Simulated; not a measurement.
# ZrCd in the Bh ordering: electron–phonon coupling and resistivity, part 2 of 5

Aim: how strongly do electrons couple to phonons in ZrCd in the Bh ordering, and what resistivity does that give?

DFT PBE, scalar-relativistic, plane waves, PAW.

So far. Step 2 (Relaxation): The largest force is now zero by symmetry and the largest stress component 0.0055 GPa. Step 3 (Relaxing tightly for phonons): The largest force is now zero by symmetry and the largest stress component 8.1e-5 GPa, small enough for phonons. The relaxed cell has a = 3.066, c = 5.384 Å (conventional setting).

The structure was built from a prototype and need not be the compound's stable phase.

## (4) Phonons by linear response: q 2×2×1, k 6×6×3

Before any scattering is computed, the phonons show whether the structure is a minimum.

input.yaml reads:

```yaml
crystal:
  lattice:
    - [3.0659356995, 0.0, 0.0]
    - [-1.5329678497, 2.6551782021, 0.0]
    - [0.0, 0.0, 5.3843224397]
  atoms:
    - { symbol: Cd, position: [0.3333333333, 0.6666666667, 0.25] }
    - { symbol: Zr, position: [0.6666666667, 0.3333333333, 0.75] }
kpoints:
  mp_grid: { grid: [6, 6, 3] }
hamiltonian:
  xc: pbe
scf:
  occupations: { method: methfessel_paxton, width: 0.2 }
output:
  eigenvalues: true
phonons:
  method: dfpt
  qmesh: [2, 2, 1]
  temperatures: { t_max: 1000, t_step: 50 }
  qpath:
    path:
      - [[0.0, 0.0, 0.0], [0.5, 0.0, 0.0], [0.33333333, 0.33333333, 0.0], [0.0, 0.0, 0.0], [0.0, 0.0, 0.5], [0.5, 0.0, 0.5], [0.33333333, 0.33333333, 0.5], [0.0, 0.0, 0.5]]
      - [[0.5, 0.0, 0.5], [0.5, 0.0, 0.0]]
      - [[0.33333333, 0.33333333, 0.5], [0.33333333, 0.33333333, 0.0]]
    npoints: 10
```

Launch:

```sh
> dft run input.yaml --threads 4 --pin off --max-ram 8192MiB --backend cpu --events-out ev --progress --plain --runs-dir out
```

Numbers of over 12 decimals in the logs are rounded to 6 here.

Output:

```text
[...]
Crystal: 2 atoms, lattice volume = 43.832 Å³
Basis set: ecut = 420 eV, 857 PW (Γ), exchange–correlation on 48×48×72 points (8 copies of the dense FFT grid, shifted against one another)
Bands: 20, of which v1, the nominal top of the filled ones, is band 16 counted from 1 (15 counted from 0)
Symmetry: 12 space group operations
k-points: 14 of 108 (time reversal used)
[...]
SCF iter   1: F=—  HF=-12438.325463 eV  |F-HF|=—  |Δ(HF+E_count)|=         —  Δρ=3.40e-3  dr2=1.00e-2  ethr=1.77e-3  ⟨swp⟩=4.4  Hψ=1056  notcnv=0
[...]
SCF iter   9: F=-12438.324317 eV  HF=-12438.324317 eV  |F-HF|=3.64e-12  |Δ(HF+E_count)|=  1.82e-11  S|Δr|=    0.00e0  Δρ=8.29e-8  dr2=1.89e-12  ethr=1.00e-12  ⟨swp⟩=4.1  Hψ=1181  notcnv=0
SCF 1 converged in 9 iterations: F = -12438.324317 eV  dr2 = 1.89e-12
[...]
phonons: the bands overlap, so this run is a metal and interpolates without the dipole-dipole term. If the crystal is really an insulator or semiconductor, its LO-TO splitting is missing
NSCF: frozen V_eff on 14 k-points
[...]
DFPT response loops at q = (0, 0, 0) (fractional): preconditioner auto → Kerker (q_TF=auto, 2.589 Å⁻¹) (partly filled bands, converged f_vac=0.000); β = 1.00, the filter's whole step (`scf.mixing.beta` (0.50) is not read by the response loops under this deck's `scf.mixing.preconditioner`; to damp them name `kerker` or `kerker_dos`, under which they read `scf.mixing.beta`, and type it under 1.00, their step now; both keys bind the ground state too); Broyden in place of MSR1
[...]
SCF converged after 9 iterations
Stability not checked: this state was not tested for a lower state beside it, because cold or Methfessel-Paxton smearing, or corrected tetrahedra, fill the levels in a way that the test cannot read (fill_not_monotonic; see scf.lower_state_search)
Free energy (F): -12438.324317 eV
[...]
Internal energy: -12438.312916 eV  (E = F + TS)
E sigma→0 (E₀):  -12438.321466 eV
Entropy (-TS):   -0.011401 eV (-5.700 meV/atom)
Fermi energy:    14.347097 eV
[...]
--- Band table (eV; the first three rows and the last of 14) ---
  k-point 0: bands = [... 12 lower, 6.2817, 7.0316, 11.9811, 13.4365, 15.8763, 15.8763, 18.5159, 18.5159]
  k-point 1: bands = [... 12 lower, 6.2827, 7.6915, 10.4704, 13.5135, 15.9126, 15.9126, 18.4918, 18.4918]
  k-point 2: bands = [... 12 lower, 6.2429, 7.6706, 12.7791, 13.4310, 15.1375, 16.6942, 18.2578, 18.5465]
  k-point 13: bands = [... 12 lower, 6.1108, 13.3110, 13.7303, 14.2962, 14.8400, 15.3227, 17.9129, 18.5871]
--- Phonons (Γ-DFPT): 4 representative perturbations + reference (Σ response iterations 12) ---
  ASR residual: 8.091e-5 → 0.000e0 eV/Å²; symmetrization residual: 1.069e-5 eV/Å²
  ASR residual per site (eV/Å²): 5.00e-5 8.09e-5
  Γ frequencies (cm⁻¹): 0.00 0.00 0.00 75.28 75.28 162.43
--- Phonons (arbitrary-q DFPT): 2 irreducible q on the 2×2×1 mesh ---
  q = [0.0000, 0.0000, 0.0000] (star 1, of the zone-centre solve; hermiticity 4.37e-6, symmetrization 2.93e-11): -0.00 0.00 0.00 75.28 75.28 162.43
  q = [0.0000, -0.5000, 0.0000] (star 3, 6 solved perturbations on 26 of 108 k-point pairs; hermiticity 4.33e-6, symmetrization 8.14e-10): -154.85 -24.12 83.42 85.88 132.19 155.22
  sum rule: each row above includes the acoustic sum rule's correction from the zone centre's row sums; it moved no ω² by more than (0.49 cm⁻¹)²
  mesh force constants: q→R imaginary residual 8.44e-18; ASR residual 8.091e-5 → 0.000e0 eV/Å²; symmetrization residual 3.553e-15 eV/Å²
  interpolated dispersion: 93 rows × 6 modes
  density of states and harmonic sums: on the 24×24×12 q-mesh, interpolated from the force constants of a 2×2×1 supercell (no non-analytic term)
  largest difference from the sums on the solved wave vectors: F 1.73e-1 eV, S 2.29e-4 and C_V 5.65e-5 eV/K
  zero-point energy: 0.027155 eV/cell   skipped modes (ω ≤ 0): 662, of them read as no rigid motion or as one in doubt: 659 (1.603e0 modes/cell left out, lowest -154.85 cm⁻¹)   left out of the sums: 2.67e-1 of the cell's modes: C_V's classical limit lies that fraction below 3 k_B per atom; for a crystal, a wire or a layer, F and S can be off by more, and a phonons.interpolated_qmesh denser along its periods is the remedy for the sampling
```

Wall time 5.7 s (4 threads of Arm Neoverse V2, shared host); peak memory 0.46 GiB.

This step gave:

```yaml
share_of_imaginary_modes_in_the_plain_interpolation_between_solved_wavevectors: 0.2643
highest_frequency_solved_or_plainly_interpolated: 162.4 cm⁻¹
```

Solved on the 2×2×1 mesh alone; all other wavevectors are interpolated, and an axis with one point has no dispersion of its own. Phonon branches along the path, in cm⁻¹:

```
    point  branch 1  branch 2  branch 3  branch 4  branch 5  branch 6
        Γ         0         0         0        75        75       162
  halfway      -103       -10        60        78       101       159
        M      -155       -24        83        86       132       155
  halfway      -144       -66        90        91       127       154
        K      -116      -115        94       112       113       153
  halfway      -112       -31        68        79       107       158
        Γ         0         0         0        75        75       162
  halfway        29        29        62        70        70       150
        A        50        50        56        56       109       121
  halfway      -102        46        63       100       102       136
        L      -155        32        73        95       132       150
  halfway      -144       -61        88        94       127       151
        H      -115      -115        94       112       112       153
  halfway      -111        16        71       101       105       140
        A        50        50        56        56       109       121
jump to L      -155        32        73        95       132       150
  halfway      -155        11        79        90       132       153
        M      -155       -24        83        86       132       155
jump to H      -115      -115        94       112       112       153
  halfway      -116      -115        94       112       112       153
        K      -116      -115        94       112       113       153
```

The phonon branches as a text plot (rows in cm⁻¹):

```
    156 |************************          *******       ********
    143 |                        *     ****       ***
    129 |      *****              * ***  *****       *** ****
    116 |    **     ******         *   **     ******    *    ****
    103 |           * **  *       ********    * *  ******
     90 |   *   ********** **         *   *********  *   ********
     76 |********        *********   *   ****      ** *  ***
     63 |    *            *      ** * ***            ***
     50 |   *              **   * *****               ***
     37 |  *                     *     ****          *   *
     24 | *                  *  *   *      *              *
     10 |***                 ***                    *
     -3 |*  *               * *
    -16 |*   ***           *  *                        *   *
    -29 | *     **        *                 *               *
    -42 |         *      *   *                     *
    -56 |  *                         *       *    *
    -69 |          *    *   *                         *
    -82 |   *       *  *              *       *  *
    -95 |             *    *                    *    *
   -109 |                 *                         *
   -122 |    *       **  *             *       **  *         ****
   -135 |     *     *  **               *     *  **
   -148 |      *****                     *****           ****
         Γ       M   K         Γ   A       L   H        A|L M|H K
```

Lowest modes at the softest wavevector of the mesh. Modes at q = (0.500, 0.500, 0.000), with each element's share of the kinetic energy (negative means imaginary):

```
mode  frequency (cm⁻¹)  Cd %  Zr %
   1            -154.8     0   100
   2             -24.1    22    78
   3              83.4    78    22
   4              85.9    90    10
   5             132.2   100     0
   6             155.2    10    90
```

Displacements in mode 1 (-154.8 cm⁻¹), the largest set to 1, in the home cell:
```
Cd1  0.01  0.00  0.00
Zr2 -1.00  0.58  0.00
```

Displacements in mode 5 (132.2 cm⁻¹), the largest set to 1, in the home cell:
```
Cd1 -1.00  0.58  0.00
Zr2 -0.01  0.00  0.00
```

Among the solved wavevectors the lowest mode, translations apart, is -155 cm⁻¹, imaginary.

## (5) Phonons: q 3×3×1, k 9×9×4

An imaginary mode on so few k-points may come from the sampling, so the phonons are repeated with another q and k mesh.

input.yaml, as its differences from that of step 4:

```diff
@@ -9,3 +9,3 @@
 kpoints:
-  mp_grid: { grid: [6, 6, 3] }
+  mp_grid: { grid: [9, 9, 4] }
 hamiltonian:
@@ -18,3 +18,3 @@
   method: dfpt
-  qmesh: [2, 2, 1]
+  qmesh: [3, 3, 1]
   temperatures: { t_max: 1000, t_step: 50 }
```

Output:

```text
[...]
Crystal: 2 atoms, lattice volume = 43.832 Å³
Basis set: ecut = 420 eV, 857 PW (Γ), exchange–correlation on 48×48×72 points (8 copies of the dense FFT grid, shifted against one another)
Bands: 20, of which v1, the nominal top of the filled ones, is band 16 counted from 1 (15 counted from 0)
Symmetry: 12 space group operations
k-points: 36 of 324 (time reversal used)
[...]
SCF iter   1: F=—  HF=-12438.346602 eV  |F-HF|=—  |Δ(HF+E_count)|=         —  Δρ=3.31e-3  dr2=6.23e-3  ethr=1.77e-3  ⟨swp⟩=4.3  Hψ=2730  notcnv=0
[...]
SCF iter   8: F=-12438.346015 eV  HF=-12438.346015 eV  |F-HF|=7.28e-12  |Δ(HF+E_count)|=  2.73e-10  S|Δr|=    0.00e0  Δρ=2.28e-7  dr2=7.06e-12  ethr=1.00e-12  ⟨swp⟩=4.0  Hψ=3586  notcnv=0
SCF 1 converged in 8 iterations: F = -12438.346015 eV  dr2 = 7.06e-12
[...]
SCF converged after 8 iterations
[...]
Free energy (F): -12438.346015 eV
[...]
Internal energy: -12438.357245 eV  (E = F + TS)
E sigma→0 (E₀):  -12438.348823 eV
Entropy (-TS):   0.011230 eV (5.615 meV/atom)
Fermi energy:    14.635929 eV
[...]
--- Band table (eV; the first three rows and the last of 36) ---
  k-point 0: bands = [... 12 lower, 6.3264, 7.0508, 11.9274, 13.4441, 15.8051, 15.8051, 18.4659, 18.4659]
  k-point 1: bands = [... 12 lower, 6.3271, 7.4472, 10.9464, 13.4833, 15.8288, 15.8288, 18.4504, 18.4504]
  k-point 2: bands = [... 12 lower, 6.3276, 8.1027, 9.8422, 13.4880, 15.8534, 15.8534, 18.4335, 18.4335]
  k-point 35: bands = [... 12 lower, 6.1413, 13.2131, 13.5819, 14.2748, 14.7666, 16.2248, 16.7381, 19.0577]
[...]
ASR residual: 1.196e-4 → 0.000e0 eV/Å²; symmetrization residual: 7.530e-6 eV/Å²
  ASR residual per site (eV/Å²): 8.82e-5 1.20e-4
  Γ frequencies (cm⁻¹): 0.00 0.00 0.00 82.00 82.00 163.99
--- Phonons (arbitrary-q DFPT): 3 irreducible q on the 3×3×1 mesh ---
[...]
q = [0.3333, 0.3333, 0.0000] (star 2, 4 solved perturbations in 384 linear systems a pass and spin channel, the states on 135 of 324 k-point pairs; hermiticity 1.25e-5, symmetrization 2.23e-7): 97.89 107.19 114.16 145.04 149.54 164.60
[...]
interpolated dispersion: 93 rows × 6 modes
[...]
zero-point energy: 0.040881 eV/cell   skipped modes (ω ≤ 0): 3   left out of the sums: 7.23e-5 of the cell's modes: C_V's classical limit lies that fraction below 3 k_B per atom; for a crystal, a wire or a layer, F and S can be off by more, and a phonons.interpolated_qmesh denser along its periods is the remedy for the sampling
```

It took 27 s on 4 threads; peak memory 0.63 GiB.

Numbers from this step:

```
zero point energy                                                              : 0.04088 eV/cell
share of imaginary modes in the plain interpolation between solved wavevectors : 0
highest frequency, solved or plainly interpolated                              : 164.6 cm⁻¹
Debye temperature (second moment)                                              : 214 K
```

Solved on the 3×3×1 mesh alone; all other wavevectors are interpolated, and an axis with one point has no dispersion of its own. Phonon branches along the path, in cm⁻¹:

```
    point  branch 1  branch 2  branch 3  branch 4  branch 5  branch 6
        Γ         0         0         0        82        82       164
  halfway        46        53        93        98       124       158
        M        60        91       111       131       155       164
  halfway        83        94       122       128       160       160
        K        98       107       114       145       150       165
  halfway        64        64        92       110       131       158
        Γ         0         0         0        82        82       164
  halfway        31        31        62        76        76       152
        A        55        55        61        61       110       122
  halfway        63        83       100       104       122       131
        L        72        99       104       132       150       164
  halfway        88        98       120       127       158       160
        H        98       107       117       145       147       165
  halfway        71        94       103       105       130       136
        A        55        55        61        61       110       122
jump to L        72        99       104       132       150       164
  halfway        66        95       108       131       153       164
        M        60        91       111       131       155       164
jump to H        98       107       117       145       147       165
  halfway        98       107       116       145       148       165
        K        98       107       114       145       150       165
```

The phonon branches as a text plot (rows in cm⁻¹):

```
    161 |****   ****************          ********       ********
    154 |    ****** * **        *        *  *** ***       ***
    147 |     *      *  *        *      ****   *  *      *   ****
    141 |    *        *  *              *       *  *
    134 |        *  *  *  *            *   *  *     *    ****
    127 |      ** **    *         *  **  ** **   *  ***
    120 |     *    ** *  * *       **   *    ******    **    *
    113 |   *   ***  * ** *            *    *      * *      * ***
    106 |    ***     *      *     *****    *   *   ********* ****
     99 |  * *      ***  * *           ************** *  *   ****
     93 | *      ****  *  * **       * **        *  **    ***
     86 |****  **  *    *  * **       *      *    *  *
     79 |*    *          *     **   ***     *      *  **
     72 |         *      *  *    *   *   ***        * ** *
     65 |  * *            *       ***  **            * ** **
     58 |     ****                 ****               ***   *
     51 |    *             * *  * *
     45 | * *
     38 |   *               *    *
     31 |  *
     24 |**                  ** *
     17 | *
     10 |*                    **
      3 |                      *
         Γ       M   K         Γ   A       L   H        A|L M|H K
```

Lowest modes at the softest wavevector of the mesh. Modes at q = (0.333, 0.000, 0.000), with each element's share of the kinetic energy:

```
mode  frequency (cm⁻¹)  Cd %  Zr %
   1              53.9    78    22
   2              72.5    74    26
   3             101.9    22    78
   4             116.0    98     2
   5             145.0     2    98
   6             156.5    26    74
```

Displacements in mode 1 (53.9 cm⁻¹), the largest set to 1, in the home cell (x, y, z of the real part, then of the imaginary part):
```
Cd1 -0.58  1.00  0.00 -0.03  0.06  0.00
Zr2 -0.33  0.58  0.00  0.06 -0.10  0.00
```

Displacements in mode 4 (116.0 cm⁻¹), the largest set to 1, in the home cell (x, y, z of the real part, then of the imaginary part):
```
Cd1  1.00  0.58  0.00  0.01  0.01  0.00
Zr2 -0.09 -0.05  0.00  0.13  0.07  0.00
```

Among the solved wavevectors the lowest mode, translations apart, is 53.9 cm⁻¹, so these are real on this k mesh. This mesh lacks the wavevector at which the coarser one was unstable.

(Part 2 of 5 ends here.)

[Logs are printed without paths, hosts, clocks, repeated set-up lines and the standing remarks that a program may print on its own settings, such as how far it seeks lower states.]

[Hosts, paths, dates, database ids (printed as entryN), source tags and the programs' standing remarks are cut or masked in the printed files.]
